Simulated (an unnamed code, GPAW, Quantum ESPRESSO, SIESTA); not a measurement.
# Code comparison for IrRu (P1, 2 atoms in the cell)

Self-consistent single point.

```yaml
crystal:
  lattice:
    - [2.72491, 0.00000, 0.00000]
    - [-1.36245, 2.35984, 0.00000]
    - [0.00000, 0.00000, 4.33070]
  atoms:
    - { symbol: Ru, position: [0.64266, 0.33724, 0.00432] }
    - { symbol: Ir, position: [0.02401, 0.99609, 0.49568] }
```

Shared settings, as the unnamed code writes them: kpoints.mp_grid.grid = 11 11 6; scf.occupations.method = fermi_dirac; scf.occupations.width = 0.01 Ry. Potentials and cutoffs stand in the table.

```tsv
code	model	pressure (GPa)	largest force (eV/Å)	cutoff
Quantum ESPRESSO	LDA (PZ), GBRV 1.5 ultrasoft (LDA) pseudopotentials	-10.58	1.104	40 Ry
unnamed code	LDA (PW92), PAW files made with PBE	-10.31	1.102	default
SIESTA	LDA PW92, numerical atomic orbitals TZP, PseudoDojo LDA standard norm-conserving potentials (rewritten from UPF to PSML)	-12.10	1.177	grid 400 Ry
GPAW	LDA (Perdew-Wang 92), GPAW PAW datasets LDA (gpaw-data 1.0.1)	-12.18	1.072	550 eV
```

On the unnamed code's run: spin-orbit coupling is off. Spin polarisation is off.

The spread over the programs that give each value: pressure within 1.87 GPa; largest force within 0.105 eV/Å.

SIESTA uses small atom-centred bases, whose incompleteness enters pressures, forces and empty levels differently from a plane-wave cutoff. The unnamed code's pressure is given at a fixed set of plane waves, as the other plane-wave codes print theirs; with its correction for the finite basis it is -10.14 GPa. The same LDA comes in different parametrisations, which differ slightly. In the pressure, SIESTA (by 1.52) and GPAW (by 1.60) lie more than 1 GPa from the median of the plane-wave programs. In the force vectors, SIESTA (by 0.104) lies more than 0.08 eV/Å from the median of the plane-wave programs.

The starting cell comes from a database of computed structures (which also holds hypothetical and non-ambient phases and stackings), without a prior relaxation at this level. Its atoms were displaced at random from the sites of space group no. 187.

Keys are those of the unnamed code.
